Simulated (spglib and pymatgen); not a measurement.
**TbFe₃(BO₃)₄ in R32**

Space group R32, hexagonal axes (No. 155); a = 9.638 Å, b = 9.638 Å, c = 7.667 Å, α = 90.00°, β = 90.00°, γ = 120.00°

```
atom  site  symmetry       x       y       z
----  ----  --------  ------  ------  ------
Tb      3a        32  0.0000  0.0000  0.0000
Fe      9d        .2  0.0000  0.4499  0.0000
B       9e        .2  0.4478  0.4478  0.5000
B       3b        32  0.0000  0.0000  0.5000
O       9e        .2  0.8564  0.8564  0.5000
O      18f         1  0.1865  0.2111  0.1804
O       9e        .2  0.5914  0.5914  0.5000
```

Question: What layers does a cut along (110) meet, and what is the surface unit cell?

Answer: Surface mesh 6.123 Å × 7.556 Å, angle 112.8°, area 42.66 Å². The stacking repeats (up to a lateral shift) every 4.819 Å. Layers (atoms within 0.1 Å grouped), per mesh:

```csv
layer,height (Å),atoms,gap to next (Å)
1,0.03,O4,0.23
2,0.25,Fe2,0.49
3,0.74,B2,0.77
4,1.52,O,0.25
5,1.77,O2,0.36
6,2.12,O2,0.28
7,2.40,B,0.50
8,2.90,B Tb,0.48
9,3.39,Fe,0.21
10,3.59,O2,0.19
11,3.78,O,1.06
```

Coordinates from mp-19136 of the Materials Project (computed, not measured). (spglib and pymatgen; tolerance 0.01 Å.)
